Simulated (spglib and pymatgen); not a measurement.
Space group Cmcm (No. 63); a = 4.486 Å, b = 10.251 Å, c = 7.958 Å, α = 90.00°, β = 90.00°, γ = 90.00°

| atom | site | symmetry | x | y | z |
|---|---|---|---|---|---|
| Yb | 4c | m2m | 0.0000 | 0.0667 | 0.7500 |
| In | 8f | m.. | 0.0000 | 0.6436 | 0.0528 |
| Pd | 4c | m2m | 0.0000 | 0.2173 | 0.2500 |

Question: Generate every atomic position in the conventional cell.

Answer: 16 atoms, in fractional coordinates:

```tsv
atom	x	y	z
Yb	0.0000	0.0667	0.7500
Yb	0.0000	0.9333	0.2500
Yb	0.5000	0.4333	0.2500
Yb	0.5000	0.5667	0.7500
In	0.0000	0.3564	0.5528
In	0.0000	0.3564	0.9472
In	0.0000	0.6436	0.0528
In	0.0000	0.6436	0.4472
In	0.5000	0.1436	0.0528
In	0.5000	0.1436	0.4472
In	0.5000	0.8564	0.5528
In	0.5000	0.8564	0.9472
Pd	0.0000	0.2173	0.2500
Pd	0.0000	0.7827	0.7500
Pd	0.5000	0.2827	0.7500
Pd	0.5000	0.7173	0.2500
```

Structure: Materials Project mp-20240, relaxed with DFT. Worked out with spglib and pymatgen to 0.01 Å.
